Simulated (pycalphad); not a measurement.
All values are pycalphad results on the COST 507 light-alloy database (1999) (1 atm), not direct measurements. The database dates from 1999; later assessments differ in places, in temperatures and in the compounds included. The system is extrapolated from its subsystems; higher-order compounds may be missing. Diffusion is slow at the low end, where real alloys seldom reach equilibrium.

**Question.** How does the equilibrium phase assembly of Al-0.4638Zn-6.988Cu (wt.%) change on cooling from 827 °C to 77 °C?

**Answer.** 
```csv
T (°C),phases above,phases below
640.9,liquid,fcc + liquid
545.7,fcc + liquid,ALCU_THETA + fcc + liquid
545.6,ALCU_THETA + fcc + liquid,ALCU_THETA + fcc
```
Changes were sought between steps of 25 K, so a narrower field can be missed.

Database names, with the compositions (at.%) that they take in these runs: ALCU_THETA: Al 67 Cu 32.
